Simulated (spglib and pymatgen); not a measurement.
Space group Pa-3 (No. 205); a = b = c = 6.439 Å, α = β = γ = 90.00°

| atom | site | symmetry | x | y | z |
|---|---|---|---|---|---|
| Te | 8c | .3. | 0.3732 | 0.3732 | 0.3732 |
| Ru | 4a | .-3. | 0.0000 | 0.0000 | 0.0000 |

In the conventional cell, repeated periodically, the Ru atom at (0.0000, 0.0000, 0.0000) of the first cell is replaced by Sc; no atom relaxes.

**Question.** Which space group has the crystal after this change?

**Answer.** Trigonal, point group -3 (order 6, from 24), Pearson symbol hR12. Geometry alone; nothing is said of energy. Sites in one of the equivalent settings:

Space group R-3, hexagonal axes (No. 148); a = b = 9.1058 Å, c = 11.1523 Å, α = β = 90.00°, γ = 120.00°

| atom | site | symmetry | x | y | z |
|---|---|---|---|---|---|
| Te | 6c | 3. | 0.0000 | 0.0000 | 0.3732 |
| Te | 18f | 1 | 0.2488 | 0.2512 | 0.1244 |
| Sc | 3a | -3. | 0.0000 | 0.0000 | 0.0000 |
| Ru | 9e | -1 | 0.0000 | 0.5000 | 0.0000 |

Coordinates from mp-1848 of the Materials Project (computed, not measured). (spglib and pymatgen; tolerance 0.01 Å.)
